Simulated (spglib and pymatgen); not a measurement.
## CdBr₂ in R-3m

Space group R-3m, hexagonal axes (No. 166); a = b = 4.022 Å, c = 19.472 Å, α = β = 90.00°, γ = 120.00°

```csv
atom,site,symmetry,x,y,z
Cd,3a,-3m,0.0000,0.0000,0.0000
Br,6c,3m,0.0000,0.0000,0.2531
```

Q: Generate every atomic position in the conventional cell.

A: 9 atoms, in fractional coordinates:

```
atom       x       y       z
----  ------  ------  ------
Cd    0.0000  0.0000  0.0000
Cd    0.3333  0.6667  0.6667
Cd    0.6667  0.3333  0.3333
Br    0.0000  0.0000  0.2531
Br    0.0000  0.0000  0.7469
Br    0.3333  0.6667  0.4136
Br    0.3333  0.6667  0.9198
Br    0.6667  0.3333  0.0802
Br    0.6667  0.3333  0.5864
```

Coordinates from mp-568690 of the Materials Project (computed, not measured). Worked out with spglib and pymatgen to 0.01 Å.
